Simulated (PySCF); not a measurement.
Gas-phase reaction: 2 CH₃NH₂ → 2 NH₃ + C₂H₄

Computed with PySCF (xtb for GFN2) and rigid-rotor harmonic-oscillator thermochemistry at 1 bar. † marks an energy on the PBE0/def2-TZVP geometry and frequencies; other levels use their own. 6-31G* has spherical d functions here. All species are closed-shell singlets. The harmonic model lacks anharmonicity and excited electronic states, which grow with temperature; levels with a mode under 35 cm⁻¹ are left out. Internal rotation in CH₃NH₂ is treated as a harmonic vibration of one conformer, which makes the entropy rough.

ΔH° and ΔS° at 298 K: GFN2-xTB 119 kJ, 125 J/K; HF/6-31G* 35 kJ, 124 J/K; M06-2X/def2-TZVP† 22 kJ, 123 J/K.

Task: With the heat capacities included, give log10 K (1 bar) at 600, 1400, 1600, 1800, 2000 K from GFN2-xTB, HF/6-31G*, M06-2X/def2-TZVP†.

Result: 
| T (K) | GFN2-xTB | HF/6-31G* | M06-2X/def2-TZVP† |
|---|---|---|---|
| 600 | -3.8 | 3.5 | 4.6 |
| 1400 | 2.2 | 5.3 | 5.7 |
| 1600 | 2.7 | 5.5 | 5.8 |
| 1800 | 3.1 | 5.6 | 5.8 |
| 2000 | 3.4 | 5.6 | 5.8 |
